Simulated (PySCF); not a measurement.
Gas-phase reaction: 2 GeH3F → GeH2 + 2 F + GeH4

Computed with PySCF (xtb for GFN2) and rigid-rotor harmonic-oscillator thermochemistry at 1 bar. † marks an energy on the PBE0/def2-TZVP geometry and frequencies; other levels use their own. CCSD(T) freezes the core. Open shells (unrestricted): F (multiplicity 2, electronic degeneracy 6); the rest are closed-shell singlets. GFN2 has no spin-polarisation term. Spin-orbit splitting is ignored; it lowers the true energy and changes the entropy of F. B3LYP is the form with VWN-RPA correlation. Ge: all electrons, no relativistic terms. GeH2: computed as isolated molecules; such fragments, hydroxides, amides, oligomers or adducts are transient or little studied in the gas. CCSD(T) isn't extrapolated to the basis-set limit; its ΔH°(298 K) is 885.1 kJ in def2-SVP and 938.2 kJ in def2-TZVPP. The harmonic model lacks anharmonicity and excited electronic states, which grow with temperature; levels with a mode under 35 cm⁻¹ are left out.

ΔH° and ΔS° at 298 K: B3LYP/def2-TZVP† 923 kJ, 255 J/K; CCSD(T)/def2-SVP† 885 kJ, 255 J/K; GFN2-xTB 876 kJ, 248 J/K.

Task: With the heat capacities included, give log10 K (1 bar) at 600, 800, 1000, 1200, 1600 K from B3LYP/def2-TZVP†, CCSD(T)/def2-SVP†, GFN2-xTB.

Result: 
| T (K) | B3LYP/def2-TZVP† | CCSD(T)/def2-SVP† | GFN2-xTB |
|---|---|---|---|
| 600 | -66.9 | -63.6 | -63.3 |
| 800 | -46.8 | -44.3 | -44.2 |
| 1000 | -34.7 | -32.7 | -32.8 |
| 1200 | -26.6 | -25.0 | -25.2 |
| 1600 | -16.6 | -15.4 | -15.7 |
